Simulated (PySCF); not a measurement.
Gas-phase reaction: 3 BH + NH3 = HBNH + 2 BH2

Method: PySCF energies plus ideal-gas RRHO corrections (1 bar). S°(298 K) at PBE0/def2-TZVP differs from the NASA 1993 table for BH2 (+14 J/mol/K); whether the harmonic model or the table's entry is off was not settled. † marks an energy on the PBE0/def2-TZVP geometry and frequencies; other levels use their own. CCSD(T) freezes the core. Open shells (unrestricted): BH2 (multiplicity 2); the rest are closed-shell singlets. HBNH: computed as isolated molecules; such fragments, hydroxides, amides, oligomers or adducts are transient or little studied in the gas. CCSD(T) isn't extrapolated to the basis-set limit; its ΔH°(298 K) is -600.3 kJ in def2-SVP and -566.5 kJ in def2-TZVPP. The harmonic model lacks anharmonicity and excited electronic states, which grow with temperature; levels with a mode under 35 cm⁻¹ are left out.

ΔH° and ΔS° at 298 K: CCSD(T)/def2-SVP† -600 kJ, -110 J/K; CCSD(T)/def2-TZVPP† -567 kJ, -110 J/K; PBE/def2-SVP -716 kJ, -110 J/K; PBE/def2-TZVP† -686 kJ, -110 J/K.

Question: With the heat capacities included, give log10 K (1 bar) at 600, 1200, 1400, 1600, 2500 K from CCSD(T)/def2-SVP†, CCSD(T)/def2-TZVPP†, PBE/def2-SVP, PBE/def2-TZVP†.

Answer: 
```csv
T (K),CCSD(T)/def2-SVP†,CCSD(T)/def2-TZVPP†,PBE/def2-SVP,PBE/def2-TZVP†
600,46.5,43.6,56.6,54.0
1200,20.5,19.0,25.5,24.2
1400,16.8,15.5,21.1,20.0
1600,14.0,12.9,17.8,16.8
2500,7.1,6.4,9.5,8.9
```
